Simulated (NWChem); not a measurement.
System meant: CH$_{4}$F$_{2}$GeO; SMILES [CH3][Ge]([OH])([F])[F]

NWChem input:

```
start job
memory heap 200 mb stack 900 mb global 1100 mb
geometry units angstroms noautoz
  C      0.152608    -1.923423     0.016806
  Ge     0.003722    -0.018859     0.000132
  O     -1.657870     0.517897    -0.082044
  F      0.870540     0.698327    -1.314930
  F      0.739867     0.715933     1.383435
  H     -0.159481    -2.307741     0.997290
  H      1.195101    -2.211437    -0.173657
  H     -0.493443    -2.347343    -0.763808
  H     -1.754798     1.477118    -0.063521
end
basis spherical
  * library def2-svp
end
dft
  xc pbe0
  iterations 4
  mulliken
end
task dft energy
```

End of the output:

```
    Atom       Charge   Shell Charges
 -----------   ------   -------------------------------------------------------
    1 C    6     6.21   1.96  0.58  0.34  1.87  1.41  0.04
    2 Ge  32    31.43   2.00  2.00  1.92  0.68  0.25  5.99  5.81  1.23  0.70  7.85  2.05  0.95
    3 O    8     8.20   1.97  0.88  0.60  2.69  2.04  0.01
    4 F    9     9.22   1.98  1.02  0.77  3.20  2.24  0.00
    5 F    9     9.22   1.98  1.02  0.77  3.20  2.25  0.00
    6 H    1     0.94   0.62  0.25  0.07
    7 H    1     0.94   0.62  0.25  0.07
    8 H    1     0.94   0.62  0.25  0.07
    9 H    1     0.90   0.55  0.17  0.19

 center of mass
 --------------
 x =   0.03268449 y =   0.08851213 z =   0.00018992

 moments of inertia (a.u.)
 ------------------
         558.985177890008           0.000000000000          -0.000000000000
           0.000000000000         516.421175606612          -0.000000000000
          -0.000000000000          -0.000000000000         568.708330210798

     Multipole analysis of the density
     ---------------------------------

     L   x y z        total         alpha         beta         nuclear
     -   - - -        -----         -----         ----         -------
     0   0 0 0     -0.000000    -34.000000    -34.000000     68.000000

     1   1 0 0     -0.346715     -0.173357     -0.173357     -0.000000
     1   0 1 0     -0.681358     -0.340679     -0.340679      0.000000
     1   0 0 1      0.011177      0.005589      0.005589      0.000000

     2   2 0 0    -30.397081    -84.489005    -84.489005    138.580929
     2   1 1 0     -3.463414      2.814620      2.814620     -9.092654
     2   1 0 1      0.021879     -0.207449     -0.207449      0.436776
     2   0 2 0    -24.886820   -103.661883   -103.661883    182.436947
     2   0 1 1     -0.141252      0.229331      0.229331     -0.599915
     2   0 0 2    -31.800260    -77.418401    -77.418401    123.036542

 ------------------------------------------------------------------------
 dft energy failed                                                                                  0
 ------------------------------------------------------------------------
 ------------------------------------------------------------------------
  current input line :
    22: task dft energy
 ------------------------------------------------------------------------
 ------------------------------------------------------------------------
 This type of error is most commonly associated with calculations not reaching convergence criteria
 ------------------------------------------------------------------------
 For more information see the NWChem manual at https://nwchemgit.github.io

0:dft energy failed:Received an Error in Communication
```

Find the fault in this run and fix the input.

The run did not converge; its last values are not results. Cause: the SCF was allowed too few iterations. This input runs:
```
start job
memory heap 200 mb stack 900 mb global 1100 mb
geometry units angstroms noautoz
  C      0.152608    -1.923423     0.016806
  Ge     0.003722    -0.018859     0.000132
  O     -1.657870     0.517897    -0.082044
  F      0.870540     0.698327    -1.314930
  F      0.739867     0.715933     1.383435
  H     -0.159481    -2.307741     0.997290
  H      1.195101    -2.211437    -0.173657
  H     -0.493443    -2.347343    -0.763808
  H     -1.754798     1.477118    -0.063521
end
basis spherical
  C library def2-svp
  Ge library def2-svp
  O library def2-svp
  F library def2-svp
  H library def2-svp
end
dft
  xc pbe0
  iterations 150
  mulliken
end
task dft energy
```
It converges to -2391.45708 Ha (PBE0/def2-SVP).
